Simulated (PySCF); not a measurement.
Gas-phase reaction: 2 AlCl₂OH + Al₂O ⇌ AlH₂Cl + 3 AlOCl

Method: PySCF energies (xtb for GFN2) plus ideal-gas RRHO corrections (1 bar). S°(298 K) at PBE0/def2-TZVP differs from the NASA 1993 table for Al₂O (+6 J/mol/K), AlOCl (+8 J/mol/K); whether the harmonic model or the table's entry is off was not settled. † marks an energy on the PBE0/def2-TZVP geometry and frequencies; other levels use their own. CCSD(T) freezes the core. All species are closed-shell singlets. AlCl₂OH, AlH₂Cl: computed as isolated molecules; such fragments, hydroxides, amides, oligomers or adducts are transient or little studied in the gas. CCSD(T) isn't extrapolated to the basis-set limit; its ΔH°(298 K) is 789.9 kJ in def2-SVP and 774.9 kJ in def2-TZVPP. The harmonic model lacks anharmonicity and excited electronic states, which grow with temperature; levels with a mode under 35 cm⁻¹ are left out. Soft modes under 120 cm⁻¹ make the harmonic entropy rough for Al₂O. Warning, large T1 diagnostic: AlOCl (CCSD(T)/def2-TZVPP†). Warning, point group unlike the PBE0 one: AlCl₂OH (GFN2-xTB).

ΔH° and ΔS° at 298 K: BLYP/def2-TZVP† 669 kJ, 120 J/K; CCSD(T)/def2-TZVPP† 775 kJ, 120 J/K; GFN2-xTB 247 kJ, 110 J/K; M06-2X/def2-TZVP† 849 kJ, 120 J/K.

Q: With the heat capacities included, give log10 K (1 bar) at 800, 1400, 1800, 2000, 2500 K from BLYP/def2-TZVP†, CCSD(T)/def2-TZVPP†, GFN2-xTB, M06-2X/def2-TZVP†.

A: 
```tsv
T (K)	BLYP/def2-TZVP†	CCSD(T)/def2-TZVPP†	GFN2-xTB	M06-2X/def2-TZVP†
800	-37.6	-44.5	-10.6	-49.3
1400	-18.9	-22.9	-3.9	-25.7
1800	-13.4	-16.5	-1.9	-18.7
2000	-11.5	-14.3	-1.2	-16.2
2500	-8.1	-10.3	0.1	-11.8
```
